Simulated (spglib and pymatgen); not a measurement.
The cell below is in an arbitrary setting: basis, origin, orientation and order of atoms are not standard.

```
CELL_PARAMETERS angstrom
     11.70439     0.00000    -8.32854
      5.83619     5.92360    -8.32854
      0.00000     5.92360     0.00000
ATOMIC_POSITIONS crystal
  Dy 0.87984 0.40305 0.20467
  Dy 0.87984 0.90305 0.20467
  O  0.53551 0.28911 0.59232
  O  0.14694 0.09644 0.81081
  O  0.61274 0.70966 0.59853
  O  0.06750 0.45107 0.67761
  O  0.22417 0.01699 0.36444
  O  0.14694 0.59644 0.21175
  O  0.69218 0.85503 0.77365
  O  0.06750 0.95107 0.63569
  O  0.69218 0.35503 0.73173
  O  0.22417 0.51699 0.81702
  O  0.61274 0.20966 0.19759
  O  0.53551 0.78911 0.04490
  Sb 0.37984 0.90305 0.20467
  Sb 0.37984 0.40305 0.20467
  Sr 0.13802 0.89435 0.24640
  Sr 0.62166 0.91175 0.16294
  Sr 0.13802 0.39435 0.18034
  Sr 0.62166 0.41175 0.22900
```

Q: Find the space group, the conventional cell and the occupied Wyckoff positions.

A: Monoclinic, point group 2/m, Pearson symbol mP20; the primitive cell holds 20 atoms. Sites, in one of the equivalent choices of origin:

Space group P2₁/c (No. 14); a = 5.8682 Å, b = 5.9236 Å, c = 10.1698 Å, α = 90.00°, β = 125.02°, γ = 90.00°

| atom | site | symmetry | x | y | z |
|---|---|---|---|---|---|
| Sr | 4e | 1 | 0.2418 | 0.0330 | 0.2495 |
| Dy | 2b | -1 | 0.5000 | 0.5000 | 0.5000 |
| Sb | 2c | -1 | 0.0000 | 0.0000 | 0.5000 |
| O | 4e | 1 | 0.3123 | 0.4790 | 0.2357 |
| O | 4e | 1 | 0.1557 | 0.2737 | 0.4583 |
| O | 4e | 1 | 0.7671 | 0.2995 | 0.0395 |

The structure is the DFT-relaxed one (GGA, GGA+U or r2SCAN) of Materials Project entry mp-561072. Worked out with spglib and pymatgen to 0.01 Å.
